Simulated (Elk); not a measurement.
A self-consistent single point of SrTe (Fm-3m, 2 atoms in the cell) with Elk.

Level of theory: Elk with PBEsol, all-electron FP-LAPW, Elk's shipped species files, APW+lo basis with extra local orbitals.

```
CELL_PARAMETERS angstrom
      0.00000     3.33599     3.33599
      3.33599     0.00000     3.33599
      3.33599     3.33599     0.00000
ATOMIC_POSITIONS crystal
  Sr 0.00000 0.00000 0.00000
  Te 0.50000 0.50000 0.50000
```

Reference input (self-consistent single point, DFT, PBE, all-electron FP-LAPW, Elk's shipped species files, APW+lo basis with extra local orbitals): xctype = 20; rgkmax = 8; stype = 3; swidth = 0.000367493 Ha; ngridk = 9 9 9; tforce = true; gmaxvr = 18 1/bohr; lmaxapw = 10; lmaxo = 8; nxlo = 2; lorbcnd = true; lradstp = 2. This run's input differs from it in these lines:

```diff
@@ -4,3 +4,3 @@
 xctype
-  20
+  22
```

The program printed (abridged):

```
│ Self-consistent loop started │
│ Loop number : 1 │
 total energy                :     -9981.73632616
│ Loop number : 2 │
 total energy                :     -9981.64238826
RMS change in Kohn-Sham potential (target) :   0.7933339227E-01 (  0.1000000000E-05)
Absolute change in total energy (target)   :   0.9393790169E-01 (  0.1000000000E-03)
│ Loop number : 3 │
 total energy                :     -9980.47599028
RMS change in Kohn-Sham potential (target) :   0.6955729678E-01 (  0.1000000000E-05)
Absolute change in total energy (target)   :    1.189882457     (  0.1000000000E-03)
│ Loop number : 4 │
   [... lines left out ...]
Absolute change in total energy (target)   :   0.1145570142E-02 (  0.1000000000E-03)
│ Loop number : 13 │
 total energy                :     -9972.11759345
RMS change in Kohn-Sham potential (target) :   0.9577637618E-07 (  0.1000000000E-05)
Absolute change in total energy (target)   :   0.2948644506E-03 (  0.1000000000E-03)
│ Loop number : 14 │
 total energy                :     -9972.11758762
RMS change in Kohn-Sham potential (target) :   0.2609823876E-07 (  0.1000000000E-05)
Absolute change in total energy (target)   :   0.7954125977E-04 (  0.1000000000E-03)
Convergence targets achieved

│ Loop number : 15 │

Energies :
 Fermi                       :     0.158514989958
 total energy                :     -9972.11758510

Density of states at Fermi energy :   0.2722423220E-06
 (states/Hartree/unit cell)

Estimated indirect band gap :   0.6149525985E-01
 from k-point      1 to k-point     24
Estimated direct band gap   :   0.8835099146E-01
 at k-point     24

Charges :
 core                        :    64.00000000
 valence                     :    26.00000000
 interstitial                :    3.986881933
 muffin-tins (core leakage)
  species :    1 (Sr)
   atom    1                 :    35.93889326     (  0.2861756893E-04)
  species :    2 (Te)
   atom    1                 :    50.07422481     (  0.4082013378E-03)
 total in muffin-tins        :    86.01311807
   [... lines left out ...]
   total force               :     0.00000000   -0.00000000    0.00000000
   total magnitude           :     0.00000000
 species :    2 (Te)
  atom :    1
   Hellmann-Feynman          :    -0.00000000   -0.00000000    0.00000000
   IBS                       :     0.00000000    0.00000000   -0.00000000
   total force               :    -0.00000000    0.00000000   -0.00000000
   total magnitude           :     0.00000000
```

The run converged in 15 iterations. The count includes the last loop, which Elk runs after its targets are met. Against the reference run the gap on the mesh goes from 1.763 to 1.673 eV.

The starting cell has typed, rounded lattice constants, without a prior relaxation at this level. Its lattice was rescaled by a random factor within 2.5 % of one. Spin-orbit coupling is off. Values depend on the basis (sphere radii, cutoffs, local orbitals), which need not be converged.
